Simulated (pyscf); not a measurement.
Single points on ωB97X-D3(BJ)/def2-SVP structures (PySCF, gas phase). Correlated levels are frozen-core, on RHF or UHF. ΔMP2 is the change of the MP2 total energy from the triple- to the quadruple-zeta basis.

### Question
Estimate by transition-state theory (the high-pressure limit) the rate constant of H₃C–CH=N• → hydrogen cyanide (HC≡N) + methyl (CH₃•) (doublet surface; C–C broken, none formed) at 1200 K, with CCSD(T)/def2-TZVPP + ΔMP2(QZVPP) energies (ideal gas, 1 atm, RRHO with modes under 100 cm⁻¹ raised to 100, one conformer, R ln 2 for rigid chiral ones; no tunnelling).

### Answer
The electronic barrier is 29.8 kcal/mol and the thermal terms add -9.0, so ΔG‡ = 20.8 kcal/mol. With k_BT/h = 2.50e+13 s⁻¹ and RT = 2.385 kcal/mol, k = 4.1e+09 s⁻¹; so small a molecule is far into fall-off at 1 atm, where the true rate is lower. Wigner's tunnelling factor for 517i cm⁻¹ would be 1.02. A shift of 1 kcal/mol in the barrier changes k by a factor 1.5. One saddle was located; it need not be the lowest between these sides. The CCSD(T) − MP2 part came from the unnamed code, without density fitting, on the same reference. A UHF reference is spin-contaminated (<S²> up to 0.99), which harms MP2 most.
